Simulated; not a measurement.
Complexes with F (SMILES), at minima found by a random search and relaxed with B3LYP-D3(BJ)/def2-TZVP or GFN2-xTB; rigid monomers, counterpoise for basis-set methods; #1 marks a second minimum.

Comparison levels: MP2/CBS(aug-cc-pV(T+d)Z, aug-cc-pV(Q+d)Z) + ΔCCSD(T)/aug-cc-pV(D+d)Z for F[SiH2]F ··· F; MP2/CBS(aug-cc-pVDZ, aug-cc-pVTZ) + ΔCCSD(T)/aug-cc-pVDZ for C[O][GaH2] ··· F, C[Se]C ··· F, OB(O)O ··· F; MP2/CBS(aug-cc-pVTZ, aug-cc-pVQZ) + ΔCCSD(T)/aug-cc-pVDZ for BN ··· F; MP2/CBS(def2-TZVPPD, def2-QZVPPD) + ΔCCSD(T)/def2-TZVPPD for [SiH3][SeH] ··· F. Frozen inner cores. CBS: X⁻³ on the correlation energy. It has limits of its own.

Computed with the unnamed code, PySCF.

```json
[
 {"system": "C[O][GaH2] ··· F", "BLYP-D3(BJ)/def2-TZVPPD": "-12.10", "HF/6-31G*": "-10.45", "B3LYP/def2-TZVPPD": "-11.86", "HF/6-31G* (no counterpoise)": "-12.22", "comparison level": "-12.24"},
 {"system": "F[SiH2]F ··· F", "BLYP-D3(BJ)/def2-TZVPPD": "-3.71", "HF/6-31G*": "-3.18", "B3LYP/def2-TZVPPD": "-3.23", "HF/6-31G* (no counterpoise)": "-5.40", "comparison level": "…"},
 {"system": "C[Se]C ··· F", "BLYP-D3(BJ)/def2-TZVPPD": "-9.08", "HF/6-31G*": "-3.40", "B3LYP/def2-TZVPPD": "-7.43", "HF/6-31G* (no counterpoise)": "-4.98", "comparison level": "-7.64"},
 {"system": "OB(O)O ··· F", "BLYP-D3(BJ)/def2-TZVPPD": "-8.83", "HF/6-31G*": "-7.91", "B3LYP/def2-TZVPPD": "-8.57", "HF/6-31G* (no counterpoise)": "-8.93", "comparison level": "-8.59"},
 {"system": "[SiH3][SeH] ··· F", "BLYP-D3(BJ)/def2-TZVPPD": "-6.17", "HF/6-31G*": "-1.84", "B3LYP/def2-TZVPPD": "-4.74", "HF/6-31G* (no counterpoise)": "-3.40", "comparison level": "…"},
 {"system": "BN ··· F", "BLYP-D3(BJ)/def2-TZVPPD": "-5.53", "HF/6-31G*": "-4.00", "B3LYP/def2-TZVPPD": "-4.92", "HF/6-31G* (no counterpoise)": "-5.27", "comparison level": "-5.30"}
]
```

Question: Values are the interaction energy in kcal/mol. Some entries are withheld; supply them.

Answer: 
- [SiH3][SeH] ··· F, comparison level: -5.05
- F[SiH2]F ··· F, comparison level: -3.87
